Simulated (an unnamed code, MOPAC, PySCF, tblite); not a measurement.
Potential energy curve for AlH, singlet.

Levels: GFN2-xTB, 300 K electronic temperature (tblite); UKS-B3LYP/6-311+G** = unrestricted B3LYP/6-311+G**, spherical d in PySCF 2.14.0; NEVPT2 = SC NEVPT2 on CASSCF(4,5)/cc-pVTZ, frozen core run with the unnamed code; UKS-CAM-B3LYP = unrestricted CAM-B3LYP/cc-pVTZ (unnamed code); PM6, restricted, heats of formation (MOPAC).

Energies are in kJ/mol, each relative to the lowest point of its own curve near equilibrium.

```
R / Å  GFN2-xTB  UKS-B3LYP/6-311+G**  NEVPT2  UKS-CAM-B3LYP    PM6
-----  --------  -------------------  ------  -------------  -----
1.24      130.8                160.3   159.5          156.2  216.7
1.36       43.9                 68.1    67.5           65.5   85.6
1.41       25.1                 44.1    43.6           42.0   51.3
1.51        5.0                 14.1    13.8           12.9   10.9
1.57        0.6                  4.9     4.7            4.2    1.2
1.59        0.0                  3.0     2.8            2.4    0.0
1.66        0.6                  0.0     0.0            0.0    2.4
1.68        1.4                  0.1     0.1            0.2    4.7
1.79        9.5                  6.1     6.3            7.1   27.9
1.84       14.7                 11.3    11.6           12.6   42.9
1.93       25.2                 23.2    23.7           25.3   74.6
2.07       45.1                 46.1    46.7           49.6  130.9
2.23       72.0                 75.5    76.1           80.7  197.9
2.47      116.7                120.3   120.4          129.0  291.6
2.70      162.3                161.0   159.7          173.4  367.2
2.96      214.5                202.0   197.8          215.8  434.3
3.32      282.5                240.6   237.9          252.9  500.1
3.72      342.8                265.9   265.7          276.7  547.4
4.11      380.3                280.8   279.8          289.6  577.2
4.44          —                288.8       —          295.7  594.8
5.02          —                296.9       —          300.6  616.5
5.90          —                301.7       —          302.5  638.3
6.59          —                302.3       —          302.8  650.8
```

At the longest distance, 6.59 Å, PM6 lies highest above its minimum (650.8 kJ/mol) and UKS-B3LYP/6-311+G** lowest (302.3 kJ/mol).

A dash means that the run gave no value there, or that the column was ended at a point which the program doubted or which failed a test of continuity chosen for this set; such a test can also cut sound points.

The unrestricted determinant behind UKS-B3LYP/6-311+G**, UKS-CAM-B3LYP is spin-contaminated at 2.96 to 6.59 Å (<S²> up to 1.0, against 0.00 for a pure singlet). The natural occupations jump between 4.11 and 4.44 Å in the active space behind NEVPT2. The restricted form behind PM6 keeps the bonding electrons paired and can't separate into open-shell fragments.
